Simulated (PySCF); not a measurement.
CH3BrF2Si. Atoms are numbered in the order given.

```xyz
8

C     -1.5816    -1.6114     0.0000
Si     0.0686    -0.8025     0.0000
F      0.9278    -1.2467     1.2872
F      0.9278    -1.2467    -1.2872
Br    -0.0686     1.3910     0.0000
H     -2.1525    -1.3168     0.8926
H     -2.1525    -1.3168    -0.8926
H     -1.4660    -2.7061     0.0000
```
Charge 0, spin multiplicity 1.

Geometry: PBE0-D3(BJ)/def2-SVP.

Computed with PySCF with TDA-ωB97X/def2-SVPD.

Vertical excitations. Gas-phase values at a fixed geometry. State labels are in the subgroup Cs.

Computed excitation energies, oscillator strengths and character:
```
state  symmetry  energy (eV)  λ (nm)      f                                                                     main pairs
-----  --------  -----------  ------  -----  -----------------------------------------------------------------------------
S1           A'         7.95     156  0.054                                               HOMO→LUMO 63 %, HOMO→LUMO+1 17 %
S2           A"         7.98     155  0.029                                           HOMO−1→LUMO 64 %, HOMO−1→LUMO+1 17 %
S3           A"         8.92     139  0.002                                             HOMO→LUMO+4 56 %, HOMO→LUMO+2 37 %
S4           A'         9.11     136  0.098           HOMO→LUMO+6 28 %, HOMO→LUMO 24 %, HOMO→LUMO+1 22 %, HOMO→LUMO+5 12 %
S5           A'         9.15     135  0.007                       HOMO−1→LUMO+4 40 %, HOMO−1→LUMO+2 25 %, HOMO→LUMO+5 11 %
S6           A"         9.16     135  0.085   HOMO−1→LUMO+5 26 %, HOMO−1→LUMO+1 25 %, HOMO−1→LUMO 22 %, HOMO−1→LUMO+6 17 %
S7           A'         9.48     131  0.084                                             HOMO−2→LUMO 45 %, HOMO→LUMO+6 22 %
S8           A"         9.48     131  0.010  HOMO−1→LUMO+6 51 %, HOMO−1→LUMO+5 18 %, HOMO−1→LUMO+3 11 %, HOMO−1→LUMO+8 8 %
S9           A'         9.91     125  0.248      HOMO−2→LUMO+1 25 %, HOMO−2→LUMO 24 %, HOMO→LUMO+5 21 %, HOMO−1→LUMO+4 6 %
S10          A"         9.98     124  0.004                                         HOMO−2→LUMO+4 51 %, HOMO−2→LUMO+2 41 %
T1           A'         7.38     168      0                             HOMO→LUMO 52 %, HOMO→LUMO+1 19 %, HOMO→LUMO+6 11 %
T2           A"         7.42     167      0                       HOMO−1→LUMO 52 %, HOMO−1→LUMO+1 20 %, HOMO−1→LUMO+6 12 %
T3           A'         8.53     145      0    HOMO−1→LUMO+4 24 %, HOMO−2→LUMO 22 %, HOMO−1→LUMO+2 16 %, HOMO−2→LUMO+6 6 %
T4           A"         8.74     142      0                                             HOMO→LUMO+4 54 %, HOMO→LUMO+2 36 %
```
Triplets are in the Tamm–Dancoff approximation.
